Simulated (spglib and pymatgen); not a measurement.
Simulated powder pattern, Cu Kα1, λ = 1.54056 Å (kinematic, ideal powder, no thermal factors, no anomalous dispersion; the 14 strongest lines at most, above 1 %, up to 2θ = 90°):

```
2θ (°)  I/Imax (%)
------  ----------
21.37          100
24.49           30
26.60           17
30.85           15
30.97           22
31.63           23
36.57           13
37.94           22
38.49           22
39.41           37
50.20           20
51.33           29
52.20           25
60.15           22
```

Task: Which structure gives this pattern?
(A) MoSeS, P-3m1 (No. 164), a = b = 3.2525 Å, c = 13.6173 Å, α = β = 90.00°, γ = 120.00°
(B) Sn2SeS, Pmc2₁ (No. 26), a = 4.0385 Å, b = 4.6518 Å, c = 11.4896 Å, α = β = γ = 90.00°
(C) Mg2SeS, P-4m2 (No. 115), a = b = 4.1055 Å, c = 5.7975 Å, α = β = γ = 90.00°
(D) PdSeS, P2₁2₁2₁ (No. 19), a = 5.6524 Å, b = 5.7695 Å, c = 8.3108 Å, α = β = γ = 90.00°

Result: D, PdSeS, P2₁2₁2₁ (No. 19), a = 5.6524 Å, b = 5.7695 Å, c = 8.3108 Å, α = β = γ = 90.00°

Other candidates: Sn2SeS, DFT-relaxed, Materials Project mp-1218960; Mg2SeS, DFT-relaxed, Materials Project mp-1222122; MoSeS, DFT-relaxed, Materials Project mp-1221404.

Structure: Materials Project mp-1219871, relaxed with DFT. Analysis: spglib and pymatgen, 0.01 Å.
